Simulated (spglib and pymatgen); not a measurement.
# Li₂(TmGe)₃: a form to analyse

```yaml
crystal:
  lattice:
    - [2.10091, -5.48391, 0.00000]
    - [2.10091, 5.48391, 0.00000]
    - [0.00000, 0.00000, 14.04484]
  atoms:
    - { symbol: Li, position: [0.78075, 0.21925, 0.41577] }
    - { symbol: Li, position: [0.21925, 0.78075, 0.58423] }
    - { symbol: Li, position: [0.21925, 0.78075, 0.91577] }
    - { symbol: Li, position: [0.78075, 0.21925, 0.08423] }
    - { symbol: Tm, position: [0.92566, 0.07434, 0.88510] }
    - { symbol: Tm, position: [0.07434, 0.92566, 0.11490] }
    - { symbol: Tm, position: [0.07434, 0.92566, 0.38510] }
    - { symbol: Tm, position: [0.92566, 0.07434, 0.61490] }
    - { symbol: Tm, position: [0.63826, 0.36174, 0.75000] }
    - { symbol: Tm, position: [0.36174, 0.63826, 0.25000] }
    - { symbol: Ge, position: [0.60233, 0.39767, 0.95520] }
    - { symbol: Ge, position: [0.39767, 0.60233, 0.04480] }
    - { symbol: Ge, position: [0.39767, 0.60233, 0.45520] }
    - { symbol: Ge, position: [0.60233, 0.39767, 0.54480] }
    - { symbol: Ge, position: [0.33568, 0.66432, 0.75000] }
    - { symbol: Ge, position: [0.66432, 0.33568, 0.25000] }
```

Problem. Write the same structure as an XYZ file.

Solution. 
```xyz
16
Lattice="2.1009 -5.4839 0.0000 2.1009 5.4839 0.0000 0.0000 0.0000 14.0448" Properties=species:S:1:pos:R:3 pbc="T T T"
Li     2.1009    -3.0792     5.8394
Li     2.1009     3.0792     8.2054
Li     2.1009     3.0792    12.8618
Li     2.1009    -3.0792     1.1830
Tm     2.1009    -4.6686    12.4311
Tm     2.1009     4.6686     1.6138
Tm     2.1009     4.6686     5.4087
Tm     2.1009    -4.6686     8.6362
Tm     2.1009    -1.5164    10.5336
Tm     2.1009     1.5164     3.5112
Ge     2.1009    -1.1223    13.4156
Ge     2.1009     1.1223     0.6292
Ge     2.1009     1.1223     6.3932
Ge     2.1009    -1.1223     7.6516
Ge     2.1009     1.8022    10.5336
Ge     2.1009    -1.8022     3.5112
```

Coordinates from mp-1188157 of the Materials Project (computed, not measured). By spglib and pymatgen, symprec 0.01 Å.
